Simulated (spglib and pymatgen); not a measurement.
Space group C2/m (No. 12); a = 11.0615 Å, b = 6.2094 Å, c = 4.9703 Å, α = 90.00°, β = 91.38°, γ = 90.00°

| atom | site | symmetry | x | y | z |
|---|---|---|---|---|---|
| Cs | 4i | m | 0.1750 | 0.5000 | 0.3040 |
| W | 2a | 2/m | 0.0000 | 0.0000 | 0.0000 |
| O | 4i | m | 0.1412 | 0.0000 | 0.1943 |
| F | 8j | 1 | 0.4352 | 0.2755 | 0.2262 |

How many optical modes are there at Γ, of which symmetry, and which show in IR and Raman spectra?

Point group 2/m, 9 atoms in the primitive cell, 27 modes. Γ = 7Ag + 5Bg + 6Au + 9Bu. Acoustic: Au + 2Bu. IR active: 5Au + 7Bu. Raman active: 7Ag + 5Bg. Silent: none. (Labels as in phonopy's character tables, standard setting.)

Can this crystal be polar, piezoelectric or chiral, and how many independent tensor components has it?


* **Point group**: 2/m
* **Centre of inversion**: yes
* **Chiral (Sohncke) group**: no
* **Spontaneous polarisation**: forbidden
* **Dielectric tensor**: 4 independent; non-zero ε11, ε22, ε33, ε13
* **Piezoelectric tensor**: all zero
* **Elastic tensor**: 13 independent; non-zero C11, C12, C13, C15, C22, C23, C25, C33, C35, C44, C46, C55, C66

(Cartesian frame: b along y, a along x; Voigt indices.)

The structure is the DFT-relaxed one (GGA, GGA+U or r2SCAN) of Materials Project entry mp-1226138. Analysis: spglib and pymatgen, 0.01 Å.
